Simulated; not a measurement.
# Converging the field response of a PbZrO3 (001), PbO faces film, part 3 of 3

Which settings does the induced dipole of a PbZrO3 (001), PbO faces film need, and which can be cut?

Plane-wave DFT, PBE, built-in PAW (the session's first sound run).

So far, equivalent conductor thickness p/(ε₀AE) (Å): step 2 (single point, setting first choice) 9.67; step 14 (single point, box 26.3 Å (run 4)) 9.67; step 15 (single point, box 26.3 Å (run 5)) 9.68; step 16 (single point, box 26.3 Å (run 6)) 9.92; step 17 (run, box 26.3 Å (run 6)) 9.69.

### Step 18. Run, box 26.3 Å (run 7)

File input.yaml:

```yaml
crystal:
  lattice:
    - [4.16, 0.0, 0.0]
    - [0.0, 4.16, 0.0]
    - [0.0, 0.0, 26.32]
  atoms:
    - { symbol: Pb, position: [0.0, 0.0, 0.3419452888] }
    - { symbol: O, position: [0.5, 0.5, 0.3419452888] }
    - { symbol: Zr, position: [0.5, 0.5, 0.4209726444] }
    - { symbol: O, position: [0.0, 0.5, 0.4209726444] }
    - { symbol: O, position: [0.5, 0.0, 0.4209726444] }
    - { symbol: Pb, position: [0.0, 0.0, 0.5] }
    - { symbol: O, position: [0.5, 0.5, 0.5] }
    - { symbol: Zr, position: [0.5, 0.5, 0.5790273556] }
    - { symbol: O, position: [0.0, 0.5, 0.5790273556] }
    - { symbol: O, position: [0.5, 0.0, 0.5790273556] }
    - { symbol: Pb, position: [0.0, 0.0, 0.6580547112] }
    - { symbol: O, position: [0.5, 0.5, 0.6580547112] }
kpoints:
  mp_grid: { grid: [6, 6, 1] }
hamiltonian:
  xc: pbe
scf:
  occupations: { method: fixed }
  convergence: { dr2_threshold: 1.0e-08 }
efield:
  axis: 3
  dipole_correction: true
  ramp_position: 0.97
  ramp_width: 0.06
  amplitude: 0.1
output:
  write_potential: true
  write_density: true
  volumetric_format: npy
```

Command:

```bash
$ dft run input.yaml --threads 4 --pin off --max-ram 6144MiB --backend cpu --events-out ev --progress --plain --runs-dir out
```

Numbers of over 12 decimals in the logs are rounded to 6 here.

Log:

```text
[...]
Crystal: 12 atoms, lattice volume = 455.483 Å³
Basis set: ecut = 420 eV, 8831 PW (Γ)
Bands: 66, of which v1, the nominal top of the filled ones, is band 54 counted from 1 (53 counted from 0)
Symmetry: 8 space group operations
k-points: 10 of 36
[...]
k-point 0: bands = [... 50 lower, 0.4005, 0.4005, 0.5352, 0.8575, 2.8374, 3.5052, 4.5883, 4.6512, ... 8 higher]
  k-point 1: bands = [... 50 lower, 0.3456, 0.4116, 0.4264, 0.8567, 3.1687, 3.5523, 4.9318, 5.0787, ... 8 higher]
  k-point 2: bands = [... 50 lower, 0.5041, 0.6720, 0.8012, 0.9015, 3.6419, 3.7773, 3.8329, 3.9724, ... 8 higher]
  k-point 9: bands = [... 50 lower, 0.7110, 0.7273, 0.7461, 0.7461, 4.1985, 4.4926, 5.0990, 5.0990, ... 8 higher]
[key lines of the parts left out:]
SCF converged after 14 iterations
Free energy (F): -48065.988770 eV
Fermi energy:    1.205727 eV
Dipole field:    D = 0.036750 V/Å  (p = 0.092505 e·Å, saw-weighted, corrected)
```

Wall time 6.5 s (4 threads of Intel Xeon 6975P-C (Granite Rapids), shared host); peak memory 1.1 GiB; 25 s of CPU time.

The dipole corresponds to a conductor 9.673 Å thick, -0.02 % from the first choice, at 0.92 times its CPU time.

### Step 19. Run, box 26.3 Å (run 8)

This step: plane-wave DFT, LDA, built-in PAW.

Edit input.yaml of step 18 so:

```diff
@@ -21,6 +21,6 @@
 hamiltonian:
-  xc: pbe
+  xc: lda
 scf:
   occupations: { method: fixed }
-  convergence: { dr2_threshold: 1.0e-08 }
+  convergence: { dr2_threshold: 1.0e-10 }
 efield:
```

Log:

```text
[...]
Crystal: 12 atoms, lattice volume = 455.483 Å³
Basis set: ecut = 420 eV, 8831 PW (Γ)
Bands: 66, of which v1, the nominal top of the filled ones, is band 54 counted from 1 (53 counted from 0)
Symmetry: 8 space group operations
k-points: 10 of 36
[...]
k-point 0: bands = [... 50 lower, 0.0195, 0.0195, 0.1506, 0.4727, 2.4125, 3.1268, 4.1014, 4.1631, ... 8 higher]
  k-point 1: bands = [... 50 lower, -0.0642, 0.0243, 0.0367, 0.4744, 2.7542, 3.1583, 4.5169, 4.6054, ... 8 higher]
  k-point 2: bands = [... 50 lower, 0.1111, 0.2738, 0.3990, 0.5028, 3.2288, 3.3292, 3.3998, 3.5034, ... 8 higher]
  k-point 9: bands = [... 50 lower, 0.3290, 0.3494, 0.3581, 0.3581, 3.7523, 4.0622, 4.6336, 4.6336, ... 8 higher]
[key lines of the parts left out:]
SCF converged after 16 iterations
Free energy (F): -46855.082926 eV
Fermi energy:    0.802033 eV
Dipole field:    D = 0.036703 V/Å  (p = 0.092388 e·Å, saw-weighted, corrected)
```

The job ended after 6.2 s (4 threads; peak memory 1 GiB).

The dipole corresponds to a conductor 9.660 Å thick, -0.14 % from the first choice, at 0.87 times its CPU time.

### Step 20. Single point, box 26.3 Å (run 7)

This step: plane-wave DFT, r2SCAN, built-in PAW.

Edit input.yaml of step 19 so:

```diff
@@ -21,3 +21,3 @@
 hamiltonian:
-  xc: lda
+  xc: r2scan
 scf:
```

Log:

```text
[...]
Crystal: 12 atoms, lattice volume = 455.483 Å³
Basis set: ecut = 500 eV, 11567 PW (Γ), exchange–correlation on 128×128×768 points (64 copies of the dense FFT grid, shifted against one another)
Bands: 66, of which v1, the nominal top of the filled ones, is band 54 counted from 1 (53 counted from 0)
Symmetry: 8 space group operations
k-points: 10 of 36
[...]
k-point 0: bands = [... 50 lower, 0.1197, 0.1197, 0.2780, 0.6143, 2.9589, 3.6457, 4.8444, 4.9137, ... 8 higher]
  k-point 1: bands = [... 50 lower, 0.1241, 0.1450, 0.1743, 0.6050, 3.2905, 3.6928, 5.1505, 5.3288, ... 8 higher]
  k-point 2: bands = [... 50 lower, 0.2541, 0.4397, 0.5884, 0.6919, 3.7708, 3.9227, 3.9854, 4.1389, ... 8 higher]
  k-point 9: bands = [... 50 lower, 0.4518, 0.4623, 0.4984, 0.4984, 4.3384, 4.6353, 5.2773, 5.2773, ... 8 higher]
[key lines of the parts left out:]
SCF converged after 14 iterations
Free energy (F): -48140.925006 eV
Fermi energy:    1.013668 eV
Dipole field:    D = 0.036089 V/Å  (p = 0.090843 e·Å, saw-weighted, corrected)
```

Elapsed: 13 s, on 4 threads; peak memory 1.9 GiB; 50 s of CPU time.

The dipole corresponds to a conductor 9.499 Å thick, -1.81 % from the first choice, at 1.9 times its CPU time.

### Step 21. Run, box 26.3 Å (run 9)

This step: plane-wave DFT, PBE, norm-conserving.

Edit input.yaml of step 20 so:

```diff
@@ -21,3 +21,4 @@
 hamiltonian:
-  xc: r2scan
+  xc: pbe
+  pseudopotentials: { kind: nc }
 scf:
```

Log:

```text
[...]
Crystal: 12 atoms, lattice volume = 455.483 Å³
Basis set: ecut = 1240 eV, 45059 PW (Γ)
Bands: 66, of which v1, the nominal top of the filled ones, is band 54 counted from 1 (53 counted from 0)
Symmetry: 8 space group operations
k-points: 10 of 36
[...]
k-point 0: bands = [... 50 lower, 0.4940, 0.4940, 0.6286, 0.9526, 2.9342, 3.5998, 4.6772, 4.7403, ... 8 higher]
  k-point 1: bands = [... 50 lower, 0.4362, 0.5045, 0.5195, 0.9520, 3.2642, 3.6471, 5.0262, 5.1678, ... 8 higher]
  k-point 2: bands = [... 50 lower, 0.5960, 0.7645, 0.8919, 0.9932, 3.7360, 3.8721, 3.9273, 4.0675, ... 8 higher]
  k-point 9: bands = [... 50 lower, 0.8077, 0.8162, 0.8354, 0.8354, 4.2939, 4.5879, 5.1913, 5.1913, ... 8 higher]
[key lines of the parts left out:]
SCF converged after 17 iterations
Free energy (F): -12775.128337 eV
Fermi energy:    1.294893 eV
Dipole field:    D = 0.036734 V/Å  (p = 0.092466 e·Å, saw-weighted, corrected)
```

It took 51 s on 4 threads; peak memory 3.7 GiB.

The dipole corresponds to a conductor 9.668 Å thick, -0.06 % from the first choice, at 7.6 times its CPU time.

### Step 22. Single point, box 26.3 Å (run 8)

This step: plane-wave DFT, PBE, JTH PAW.

Edit input.yaml of step 21 so:

```diff
@@ -22,3 +22,3 @@
   xc: pbe
-  pseudopotentials: { kind: nc }
+  pseudopotentials: { kind: paw, source: jth }
 scf:
```

Log:

```text
[...]
k-point 0: bands = [... 50 lower, 0.2774, 0.2774, 0.4114, 0.7350, 2.7105, 3.3787, 4.4603, 4.5228, ... 8 higher]
  k-point 1: bands = [... 50 lower, 0.2233, 0.2890, 0.3025, 0.7347, 3.0420, 3.4251, 4.8044, 4.9518, ... 8 higher]
  k-point 2: bands = [... 50 lower, 0.3830, 0.5499, 0.6788, 0.7790, 3.5145, 3.6503, 3.7070, 3.8472, ... 8 higher]
  k-point 9: bands = [... 50 lower, 0.5895, 0.6049, 0.6242, 0.6242, 4.0680, 4.3632, 4.9746, 4.9746, ... 8 higher]
[key lines of the parts left out:]
SCF converged after 17 iterations
Free energy (F): -47871.803339 eV
Fermi energy:    1.082545 eV
Dipole field:    D = 0.036751 V/Å  (p = 0.092508 e·Å, saw-weighted, corrected)
```

Elapsed: 64 s, on 4 threads; peak memory 5.1 GiB.

The dipole corresponds to a conductor 9.673 Å thick, -0.01 % from the first choice, at 9.3 times its CPU time.

### Step 23. Comparing the runs

Times are for 4 threads of Intel Xeon 6975P-C (Granite Rapids), shared host. The runs compared:

```
no.                         setting  equivalent conductor thickness p/(ε₀AE) (Å)   time  memory (GiB)
  1                    first choice                                        9.674  7.1 s           1.1
  2                   cutoff 250 eV                                        9.683  3.4 s          0.67
  3                   cutoff 330 eV                                        9.678  4.6 s          0.83
  4                   cutoff 600 eV                                        9.675   11 s           1.6
  5                        mesh 1x1                                        10.70  1.1 s          0.49
  6                        mesh 2x2                                        9.858  1.8 s          0.80
  7                        mesh 3x3                                        9.687  2.4 s          0.74
  8                      mesh 12x12                                        9.676   19 s           1.4
  9                     vacuum 10 Å                                        9.665  4.4 s          0.84
 10                     vacuum 14 Å                                        9.674  5.4 s          0.94
 11                     vacuum 26 Å                                        9.673  8.7 s           1.3
 12                 field 0.005 V/Å                                        9.669  6.5 s           1.1
 13                  field 0.03 V/Å                                        9.673  6.7 s           1.1
 14                   field 0.3 V/Å                                        9.680  6.5 s           1.1
 15          SCF threshold 1e-04 eV                                        9.919  6.1 s           1.1
 16          SCF threshold 1e-06 eV                                        9.695  5.9 s           1.1
 17          SCF threshold 1e-08 eV                                        9.673  6.5 s           1.1
 18        LDA, built-in PAW (420 eV)                                        9.660  6.2 s           1.0
 19     r2SCAN, built-in PAW (500 eV)                                        9.499   13 s           1.9
 20  PBE, norm-conserving (1240 eV)                                        9.668   51 s           3.7
 21          PBE, JTH PAW (1800 eV)                                        9.673   64 s           5.1
```

### Step 24. Summary of results

```json
{"equivalent conductor thickness, first choice": "9.674 Å", "equivalent conductor thickness, cutoff 600 eV": "9.675 Å", "equivalent conductor thickness, mesh 1x1": "10.70 Å", "equivalent conductor thickness, mesh 2x2": "9.858 Å", "equivalent conductor thickness, vacuum 26 Å": "9.673 Å", "equivalent conductor thickness, SCF threshold 1e-04 eV": "9.919 Å", "equivalent conductor thickness, LDA, built-in PAW (420 eV)": "9.660 Å", "equivalent conductor thickness, r2SCAN, built-in PAW (500 eV)": "9.499 Å"}
```

What this shows: The first choice gives 9.67 Å. Numerical settings off by more than 1 % against it: mesh 1x1 (+10.6 %), mesh 2x2 (+1.9 %) and SCF threshold 1e-04 eV (+2.5 %). The cheapest single change that stays within 0.5 % is mesh 3x3, at 32 % of the CPU time. Functionals and files move it by -0.1 % (LDA, built-in PAW (420 eV)), -1.8 % (r2SCAN, built-in PAW (500 eV)), -0.1 % (PBE, norm-conserving (1240 eV)) and under 0.1 % (PBE, JTH PAW (1800 eV)). The film is symmetric and its atoms are held, so the dipole is the electronic response to the field alone. Times of a few seconds on a shared host rank the settings only roughly. In 1 run of the series (vacuum 10 Å) the program warns that electrons reach the sawtooth's ramp, which makes dipole and work function less sure.

[Logs are printed without paths, hosts, clocks, repeated set-up lines and the standing remarks that a program may print on its own settings, such as how far it seeks lower states.]

[Hosts, paths, dates, database ids (printed as entryN), source tags and the programs' standing remarks are cut or masked in the printed files.]

[Maps of the electrostatic potential energy from the program leave out the sawtooth potential of an applied field or a dipole correction, so their vacuum need not be flat; planar profiles and work functions include it.]
